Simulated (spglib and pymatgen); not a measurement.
Space group Cmcm (No. 63); a = 20.5792 Å, b = 5.8053 Å, c = 5.7292 Å, α = β = γ = 90.00°

```csv
atom,site,symmetry,x,y,z
Sr,4c,m2m,0.0000,0.2467,0.7500
Sr,8g,..m,0.3132,0.2607,0.2500
Sn,8g,..m,0.0984,0.2510,0.2500
O,8e,2..,0.0840,0.0000,0.0000
O,8e,2..,0.3897,0.0000,0.0000
O,8g,..m,0.1969,0.1962,0.2500
O,4c,m2m,0.0000,0.3167,0.2500
```

Which reflections appear in the electron diffraction pattern down [010]?

one of each Friedel pair, out to 0.70 1/Å (kinematic intensities, thin crystal, no double diffraction; above 0.5 % of the strongest):

| hkl | g (1/Å) | d (Å) | I (%) |
|---|---|---|---|
| 200 | 0.097 | 10.290 | 1.7 |
| 400 | 0.194 | 5.145 | 8.6 |
| 002 | 0.349 | 2.865 | 100 |
| 800 | 0.389 | 2.572 | 0.8 |
| 602 | 0.455 | 2.199 | 8.4 |
| 6 0 -2 | 0.455 | 2.199 | 8.4 |
| 10 0 0 | 0.486 | 2.058 | 90 |
| 802 | 0.522 | 1.914 | 1.3 |
| 8 0 -2 | 0.522 | 1.914 | 1.3 |
| 12 0 0 | 0.583 | 1.715 | 8.5 |
| 10 0 2 | 0.598 | 1.671 | 33 |
| 10 0 -2 | 0.598 | 1.671 | 33 |
| 12 0 2 | 0.680 | 1.471 | 3.1 |
| 12 0 -2 | 0.680 | 1.471 | 3.1 |
| 14 0 0 | 0.680 | 1.470 | 5.5 |
| 004 | 0.698 | 1.432 | 60 |

The structure is the DFT-relaxed one (GGA, GGA+U or r2SCAN) of Materials Project entry mp-17743. Worked out with spglib and pymatgen to 0.01 Å.
